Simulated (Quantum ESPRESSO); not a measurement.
Electric field gradients in BaO (changed cell)

```yaml
crystal:
  lattice:
    - [4.40477, 0.00000, 0.00000]
    - [-2.20239, 3.81464, 0.00000]
    - [0.00000, 0.00000, 6.47347]
  atoms:
    - { symbol: Ba, position: [0.66667, 0.33333, 0.48566] }
    - { symbol: Ba, position: [0.33333, 0.66667, 0.98566] }
    - { symbol: O, position: [0.66667, 0.33333, 0.88934] }
    - { symbol: O, position: [0.33333, 0.66667, 0.38934] }
```
The cell was made here from a computed Materials Project entry: strained by -2 % along the unique axis and by +1 % across it, atoms relaxed (PBE without dispersion, pw.x of a modified build of Quantum ESPRESSO, symmetry kept). The parent is BaO in P6₃mc; whether this form has been observed was not checked. Stability against distortions was not tested.

Computed: field gradients by a PBE PAW density (pw.x of Quantum ESPRESSO, JTH datasets) with the all-electron reconstruction of Petrilli and co-workers, 22.5 Ha, k-mesh 6×6×4 through Γ.

```tsv
site	site symmetry	Vzz (a.u.)	η_Q	∣C_Q∣ (MHz)
Ba (atoms 1, 2)	3m	0.479	0.00	27.6 (¹³⁷Ba)
O (atoms 3, 4)	3m	0.053	0.00	0.32 (¹⁷O)
```

Quadrupole moments taken as inputs (sizes, barn, from the tables of PySCF and pymatgen): ¹³⁷Ba 0.245, ¹⁷O 0.0256.

Principal values are ordered |Vxx| ≤ |Vyy| ≤ |Vzz|, η = (Vxx − Vyy)/Vzz, and C_Q = eQVzz/h is given by its size. Cores are frozen. Against all-electron runs on small test molecules, this scheme's |Vzz| missed by −2 to +6 % on O. Ba had no test against all-electron runs. Spin–orbit coupling is left out, a limit on Ba.
